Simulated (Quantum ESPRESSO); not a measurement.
```xyz
10
Lattice="0.0000 4.2627 4.2627 4.2627 0.0000 4.2627 4.2627 4.2627 0.0000" Properties=species:S:1:pos:R:3 pbc="T T T"
Rb     2.1313     2.1313     2.1313
Rb     6.3940     6.3940     6.3940
Li     4.2627     4.2627     4.2627
As     0.0000     0.0000     0.0000
F      4.2627     4.2627     2.0878
F      4.2627     4.2627     6.4376
F      2.0878     4.2627     4.2627
F      6.4376     4.2627     4.2627
F      4.2627     2.0878     4.2627
F      4.2627     6.4376     4.2627
```
The cell comes from the Materials Project (a computed structure). It is Rb2LiAsF6 in Fm-3m; whether this form has been observed was not checked. Stability against distortions was not tested.

A lattice sum over point charges, one formal value an element (Rb +1, Li +1, As +3, F -1), with no Sternheimer factor, costs far less than a self-consistent run. Taken along the main axis of each site's self-consistent tensor, it gives:

```json
[
 {"site": "F (atoms 5, 6, 7, 8, 9, 10)", "V along that axis, point charges (a.u.)": "0.086"}
]
```

### Question
How do the values of a PBE PAW density (pw.x of a modified build of Quantum ESPRESSO, JTH datasets) with the all-electron reconstruction of Petrilli and co-workers compare?

### Answer
```json
[
 {"site": "F", "Vzz, PAW (a.u.)": "0.899", "PAW over point charges": "10"}
]
```
  Cores are frozen. Against all-electron runs on small test molecules, this scheme's |Vzz| missed by −6 to +4 % (−29 % in KF) on F.
